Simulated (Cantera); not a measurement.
What does this Cantera script print?

```python
import numpy as np
import cantera as ct

gas_names = """
    O2 F2
""".split()
cond_names = """
    Li(L) LiF(L) Li2O(s)
""".split()


def load(file, names, dense=False):
    # The tables refer to 1 bar. Condensed volumes are neglected.
    table = {s.name: s for s in ct.Species.list_from_file(file)}
    out = []
    for n in names:
        d = dict(table[n].input_data)
        d["thermo"] = dict(d["thermo"], **{"reference-pressure": 1e5})
        if dense:
            d["equation-of-state"] = {"model": "constant-volume", "density": "1e6 g/cm^3"}
        out.append(ct.Species.from_dict(d))
    return out


species = {s.name: s for s in load("nasa_gas.yaml", gas_names) + load("nasa_condensed.yaml", cond_names)}
T = 1500
g = {n: (s.thermo.h(T) - T * s.thermo.s(T)) / (ct.gas_constant * T * np.log(10)) for n, s in species.items()}
valid = cond_names  # the entries whose range holds T


def stable(la, lb):
    # potentials (over RT ln 10) of the two non-metals from log10 p(O2) and log10 p(F2) in bar
    mu = {}
    mu["O"] = (g["O2"] + la) / 2
    mu["F"] = (g["F2"] + lb) / 2
    cost = {}
    for n in valid:
        c = species[n].composition
        cost[n] = (g[n] - sum(c.get(e, 0) * m for e, m in mu.items())) / c["Li"]
    return min(cost, key=cost.get)


results = []
for lb in [0, -2.4, -4.9, -7.3, -9.8, -12.2, -14.7, -17.1, -19.6, -22]:
    row = [stable(la, lb) for la in [-27, -25.3, -23.6, -21.9, -20.2, -18.6, -16.9, -15.2, -13.5, -11.8, -10.1, -8.4, -6.8, -5.1, -3.4, -1.7, 0]]
    results.append(row)
    print(f"{lb:6.1f}  " + " ".join(f"{valid.index(n):x}" for n in row))
print("key: " + ", ".join(f"{i:x} {n}" for i, n in enumerate(valid)))
```

Result:

```
   0.0  1 1 1 1 1 1 1 1 1 1 1 1 1 1 1 1 1
  -2.4  1 1 1 1 1 1 1 1 1 1 1 1 1 1 1 1 1
  -4.9  1 1 1 1 1 1 1 1 1 1 1 1 1 1 1 1 1
  -7.3  1 1 1 1 1 1 1 1 1 1 1 1 1 1 1 1 1
  -9.8  1 1 1 1 1 1 1 1 1 1 1 1 1 1 1 1 1
 -12.2  1 1 1 1 1 1 1 1 1 1 1 1 1 1 1 1 1
 -14.7  1 1 1 1 1 1 1 1 1 1 1 1 1 1 1 1 1
 -17.1  1 1 1 1 1 1 1 1 1 1 1 1 1 1 1 1 1
 -19.6  1 1 1 1 1 1 1 1 1 1 1 1 1 1 1 1 1
 -22.0  1 1 1 1 1 1 1 1 1 1 1 1 1 1 2 2 2
key: 0 Li(L), 1 LiF(L), 2 Li2O(s)
```

Cantera with NASA thermochemical tables; ideal gases at 1 bar, condensed phases pure. Not in the tables: the peroxide.
